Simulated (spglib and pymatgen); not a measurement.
Space group P-4m2 (No. 115); a = b = 3.5805 Å, c = 12.4060 Å, α = β = γ = 90.00°

```csv
atom,site,symmetry,x,y,z
Pt,2g,2mm.,0.0000,0.5000,0.1334
Pt,2g,2mm.,0.5000,0.0000,0.3779
Se,1a,-4m2,0.0000,0.0000,0.0000
S,1d,-4m2,0.0000,0.0000,0.5000
S,2e,2mm.,0.0000,0.0000,0.2559
```

**Question.** Describe the stacking of atomic layers parallel to (110) and the surface mesh of an ideal cut.

**Answer.** Surface mesh 5.064 Å × 12.406 Å, angle 90.0°, area 62.82 Å². The stacking repeats (up to a lateral shift) every 2.532 Å. Layers (atoms within 0.1 Å grouped), per mesh:

| layer | height (Å) | atoms | gap to next (Å) |
|---|---|---|---|
| 1 | 0.00 | S3 Se | 1.27 |
| 2 | 1.27 | Pt4 | 1.27 |

Structure: Materials Project mp-1219732, relaxed with DFT. Analysis: spglib and pymatgen, 0.01 Å.
